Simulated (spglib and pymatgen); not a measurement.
Space group Fm-3m (No. 225); a = 5.5534 Å, b = 5.5534 Å, c = 5.5534 Å, α = 90.00°, β = 90.00°, γ = 90.00°

```tsv
atom	site	symmetry	x	y	z
Pr	4a	m-3m	0.0000	0.0000	0.0000
H	8c	-43m	0.2500	0.2500	0.2500
```

In the conventional cell, repeated periodically, the H atom at (0.2500, 0.2500, 0.2500) of the first cell is removed; no atom relaxes.

Question: Give the symmetry of the changed crystal and its independent sites.

Answer: Cubic, point group -43m (order 24, from 48), Pearson symbol cP11. Geometry alone; nothing is said of energy. Sites in one of the equivalent settings:

Space group P-43m (No. 215); a = 5.5534 Å, b = 5.5534 Å, c = 5.5534 Å, α = 90.00°, β = 90.00°, γ = 90.00°

```json
[
 {"atom": "Pr", "site": "4e", "symmetry": ".3m", "x": "0.7500", "y": "0.7500", "z": "0.7500"},
 {"atom": "H", "site": "3c", "symmetry": "-42.m", "x": "0.0000", "y": "0.5000", "z": "0.5000"},
 {"atom": "H", "site": "3d", "symmetry": "-42.m", "x": "0.0000", "y": "0.0000", "z": "0.5000"},
 {"atom": "H", "site": "1b", "symmetry": "-43m", "x": "0.5000", "y": "0.5000", "z": "0.5000"}
]
```

The structure is the DFT-relaxed one (GGA, GGA+U or r2SCAN) of Materials Project entry mp-24095. (spglib and pymatgen; tolerance 0.01 Å.)
